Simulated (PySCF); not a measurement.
Gas-phase reaction: 2 AlF₂ + 2 Cl = 2 AlClF + F₂

Method: PySCF energies plus ideal-gas RRHO corrections (1 bar). The comparison is the NASA 1993 polynomial table, which mixes measured and estimated data. After a fit of one offset per element over all species, the range-separated, M06-2X, PBE0/def2-QZVP and CCSD(T)/def2-TZVPP enthalpies, where run, lie to one side of the table for AlF₂ (+60 kJ/mol), AlClF (+54 kJ/mol): a fault of the table's entry, another state or a shared error of the levels is possible; this was not checked at source. † marks an energy on the PBE0/def2-TZVP geometry and frequencies; other levels use their own. MP2 freezes the core. 6-31G* has spherical d functions here. Open shells (unrestricted): AlF₂ (multiplicity 2), Cl (multiplicity 2), AlClF (multiplicity 2); the rest are closed-shell singlets. Spin-orbit splitting is ignored; it lowers the true energy and changes the entropy of Cl. B3LYP is the form with VWN-RPA correlation. MP2 isn't extrapolated to the basis-set limit. The table's entry may be an old estimate for AlF₂, AlClF (not checked at source).

| level | ΔH°(298 K), kJ |
|---|---|
| table | 167.4 |
| B3LYP/6-31G* | 151.3 |
| HF/6-31G* | ___ |
| HF/def2-TZVP† | 351.0 |
| M06-2X/def2-TZVP† | ___ |
| MP2/def2-SVP† | 196.8 |
| MP2/def2-TZVPP† | ___ |
| PBE/def2-SVP | 80.2 |
| PBE0/def2-SVP† | ___ |

Problem. What belongs in the gaps?

Solution. 
- HF/6-31G*, ΔH°(298 K), kJ: 340.8
- M06-2X/def2-TZVP†, ΔH°(298 K), kJ: 163.1
- MP2/def2-TZVPP†, ΔH°(298 K), kJ: 183.1
- PBE0/def2-SVP†, ΔH°(298 K), kJ: 121.8
